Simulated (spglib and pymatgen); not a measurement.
Simulated powder pattern, Cu Kα, λ = 1.54184 Å (kinematic, ideal powder, no thermal factors, no anomalous dispersion; the 14 strongest lines at most, above 1 %, up to 2θ = 90°):

```csv
2θ (°),I/Imax (%)
20.39,15
25.85,39
25.87,81
25.93,35
31.79,26
31.83,100
35.67,41
41.47,22
41.50,37
45.69,20
47.57,19
51.33,17
51.35,16
58.38,15
```

Task: Pick the candidate that matches the pattern.
A) BaPr2CoS5, I4/mcm (No. 140), a = b = 7.9267 Å, c = 13.5291 Å, α = β = γ = 90.00°
B) BaPr2ZnS5, I4/mcm (No. 140), a = b = 7.9606 Å, c = 13.7454 Å, α = β = γ = 90.00°
C) BaCe2ZnS5, I4/mcm (No. 140), a = b = 7.8713 Å, c = 13.7395 Å, α = β = γ = 90.00°
D) BaPr2FeS5, I4/mcm (No. 140), a = b = 7.9457 Å, c = 13.5318 Å, α = β = γ = 90.00°

Result: B, BaPr2ZnS5, I4/mcm (No. 140), a = b = 7.9606 Å, c = 13.7454 Å, α = β = γ = 90.00°

Other candidates: BaPr2FeS5, DFT-relaxed, Materials Project mp-10912; BaCe2ZnS5, DFT-relaxed, Materials Project mp-16453; BaPr2CoS5, DFT-relaxed, Materials Project mp-16451.

Structure: Materials Project mp-16454, relaxed with DFT. Worked out with spglib and pymatgen to 0.01 Å.
